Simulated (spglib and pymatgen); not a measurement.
**Er$_{3}$Fe$_{2}$Si$_{3}$ structure problem**

This cell was written in a non-standard basis with a shifted origin.

```cif
data_Er6Fe4Si6
_chemical_formula_sum 'Er6 Fe4 Si6'
_space_group_name_H-M_alt 'P 1'
_space_group_IT_number 1
_cell_length_a 10.37367
_cell_length_b 13.62068
_cell_length_c 5.57815
_cell_angle_alpha 90.000
_cell_angle_beta 158.411
_cell_angle_gamma 90.000
loop_
_space_group_symop_operation_xyz
  'x, y, z'
loop_
_atom_site_label
_atom_site_type_symbol
_atom_site_fract_x
_atom_site_fract_y
_atom_site_fract_z
_atom_site_occupancy
Er1 Er 0.55854 0.38468 0.40930 1
Er2 Er 0.27377 0.24754 0.40930 1
Er3 Er 0.55854 0.11040 0.40930 1
Er4 Er 0.72155 0.88468 0.40930 1
Er5 Er 0.00632 0.74754 0.40930 1
Er6 Er 0.72155 0.61040 0.40930 1
Fe1 Fe 0.42640 0.57966 0.40930 1
Fe2 Fe 0.42640 0.91542 0.40930 1
Fe3 Fe 0.85369 0.41542 0.40930 1
Fe4 Fe 0.85369 0.07966 0.40930 1
Si1 Si 0.02253 0.95870 0.40930 1
Si2 Si 0.96837 0.24754 0.40930 1
Si3 Si 0.25756 0.03638 0.40930 1
Si4 Si 0.25756 0.45870 0.40930 1
Si5 Si 0.31172 0.74754 0.40930 1
Si6 Si 0.02253 0.53638 0.40930 1
```

**Question.** Determine the space group and list the independent atoms.

**Answer.** Orthorhombic, point group mmm, Pearson symbol oS32; the primitive cell holds 16 atoms. Sites, in one of the equivalent choices of origin:

Space group Cmcm (No. 63); a = 4.1048 Å, b = 10.3737 Å, c = 13.6207 Å, α = β = γ = 90.00°

```json
[
 {"atom": "Er", "site": "4c", "symmetry": "m2m", "x": "0.0000", "y": "0.1337", "z": "0.7500"},
 {"atom": "Er", "site": "8f", "symmetry": "m..", "x": "0.0000", "y": "0.5815", "z": "0.1129"},
 {"atom": "Fe", "site": "8f", "symmetry": "m..", "x": "0.0000", "y": "0.2864", "z": "0.0821"},
 {"atom": "Si", "site": "4c", "symmetry": "m2m", "x": "0.0000", "y": "0.1717", "z": "0.2500"},
 {"atom": "Si", "site": "8f", "symmetry": "m..", "x": "0.0000", "y": "0.1175", "z": "0.5388"}
]
```

Structure: Materials Project mp-1212880, relaxed with DFT. (spglib and pymatgen; tolerance 0.01 Å.)
